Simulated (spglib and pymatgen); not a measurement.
Space group P4₂/m (No. 84); a = b = 10.726 Å, c = 8.847 Å, α = β = γ = 90.00°

```tsv
atom	site	symmetry	x	y	z
Cs	2a	2/m..	0.0000	0.0000	0.0000
Cs	4j	m..	0.4116	0.2321	0.0000
La	2c	2/m..	0.0000	0.5000	0.0000
I	8k	1	0.0617	0.2985	0.2523
I	4j	m..	0.2864	0.5712	0.0000
```

The cell is strained by +3 % along [111]; perpendicular directions and fractional coordinates are kept.

### Question
Which space group has the crystal after this change?

### Answer
Triclinic, point group -1 (order 2, from 8), Pearson symbol aP20. Sites in one of the equivalent settings:

Space group P-1 (No. 2); a = 8.915 Å, b = 10.847 Å, c = 10.847 Å, α = 88.73°, β = 88.95°, γ = 88.95°

| atom | site | symmetry | x | y | z |
|---|---|---|---|---|---|
| Cs | 1d | -1 | 0.5000 | 0.0000 | 0.0000 |
| Cs | 1a | -1 | 0.0000 | 0.0000 | 0.0000 |
| Cs | 2i | 1 | 0.5000 | 0.5884 | 0.2321 |
| Cs | 2i | 1 | 0.0000 | 0.2321 | 0.4116 |
| La | 1f | -1 | 0.5000 | 0.0000 | 0.5000 |
| La | 1c | -1 | 0.0000 | 0.5000 | 0.0000 |
| I | 2i | 1 | 0.2477 | 0.9383 | 0.2985 |
| I | 2i | 1 | 0.7477 | 0.2985 | 0.0617 |
| I | 2i | 1 | 0.2477 | 0.0617 | 0.7015 |
| I | 2i | 1 | 0.2523 | 0.2985 | 0.0617 |
| I | 2i | 1 | 0.5000 | 0.2864 | 0.4288 |
| I | 2i | 1 | 0.0000 | 0.5712 | 0.2864 |

The structure is the DFT-relaxed one (GGA, GGA+U or r2SCAN) of Materials Project entry mp-1188821. Analysis: spglib and pymatgen, 0.01 Å.
